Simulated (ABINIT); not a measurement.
An input for ABINIT 10.8.3 (CsPbCl3 (Pm-3m)):

```
acell 3*1.0 Angstrom
rprim 
  5.605000000000 0.000000000000 0.000000000000
  0.000000000000 5.605000000000 0.000000000000
  0.000000000000 0.000000000000 5.605000000000
ntypat 3
znucl 55 82 17
natom 5
typat 1 2 3 3 3
xred 
  0.000000000000 0.000000000000 0.000000000000
  0.500000000000 0.500000000000 0.500000000000
  0.500000000000 0.500000000000 0.000000000000
  0.000000000000 0.500000000000 0.500000000000
  0.500000000000 0.000000000000 0.500000000000
pp_dirpath "pseudos"
pseudos "Cs.upf, Pb.upf, Cl.upf"
ecut 32
nspinor 2
ngkpt 4 4 4
nshiftk 1
shiftk 0 0 0
kptopt 1
chksymbreak 0
nband 64
occopt 1
tolvrs 1e-08
nstep 60
prtwf 0
indata_prefix "in"
outdata_prefix "out"
tmpdata_prefix "tmp"
```

```sh
OMP_NUM_THREADS=1 mpirun -n 4 abinit run.abi > log
```

**Question.** Estimate wall time and host memory on 4 MPI ranks of Arm Neoverse V1, shared host.

It took 6.1 min; on shared hardware allow 3 min to 12 min. Peak host memory was 0.67 GiB.

[Paths, hosts, dates, memory and timing lines, banners, echoed tables and standing remarks are left out of the program output.]

[Logs are printed without paths, hosts, clocks, repeated set-up lines and the standing remarks that a program may print on its own settings, such as how far it seeks lower states.]

[Runs of the session that timed out or met a known fault of the program may be left out.]

[Hosts, paths, dates, database ids (printed as entryN), source tags and the programs' standing remarks are cut or masked in the printed files.]

[G0W0 gaps are taken among the corrected bands and points alone; a level outside them can change the order at an edge.]

[Where the unnamed code stands beside ABINIT at settings called matched, ABINIT's density can come from a denser mesh and the files from another edition; pairs whose starting gaps differed by over 0.03 eV were left out, so agreement reads better than it is.]
